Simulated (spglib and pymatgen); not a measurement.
An unreduced description of a crystal follows.

```
Sc6Co16Si7
1.0
    5.70512     5.70512    11.41024
   11.41024     5.70512     5.70512
  -11.41024     0.00000     0.00000
Co Sc Si
16 6 7
Direct
  0.52474   0.25061   0.35115
  0.52474   0.25061   0.00403
  0.52474   0.14427   0.45086
  0.52474   0.55637   0.30979
  0.00630   0.18115   0.96930
  0.52474   0.55637   0.65691
  0.52474   0.14427   0.69164
  0.83050   0.94485   0.69827
  0.00630   0.18115   0.72852
  0.21898   0.86213   0.30979
  0.21898   0.86213   0.96267
  0.04318   0.62583   0.69164
  0.04318   0.62583   0.93242
  0.52474   0.66271   0.21008
  0.52474   0.66271   0.96930
  0.83050   0.94485   0.35115
  0.09924   0.32899   0.04322
  0.52474   0.90349   0.04322
  0.52474   0.90349   0.61772
  0.95024   0.47799   0.61772
  0.09924   0.75449   0.46872
  0.95024   0.05249   0.19222
  0.02474   0.90349   0.83047
  0.02474   0.40349   0.83047
  0.02474   0.40349   0.33047
  0.02474   0.90349   0.33047
  0.52474   0.90349   0.33047
  0.52474   0.40349   0.33047
  0.52474   0.40349   0.83047
```

Reduce this cell to its standard setting and name the space group.

Cubic, point group m-3m, Pearson symbol cF116; the primitive cell holds 29 atoms. Sites, in one of the equivalent choices of origin:

Space group Fm-3m (No. 225); a = b = c = 11.4102 Å, α = β = γ = 90.00°

| atom | site | symmetry | x | y | z |
|---|---|---|---|---|---|
| Sc | 24e | 4m.m | 0.0000 | 0.0000 | 0.2873 |
| Co | 32f | .3m | 0.1204 | 0.1204 | 0.1204 |
| Co | 32f | .3m | 0.3264 | 0.3264 | 0.3264 |
| Si | 4a | m-3m | 0.0000 | 0.0000 | 0.0000 |
| Si | 24d | m.mm | 0.0000 | 0.2500 | 0.2500 |

Structure: Materials Project mp-1192939, relaxed with DFT. (spglib and pymatgen; tolerance 0.01 Å.)
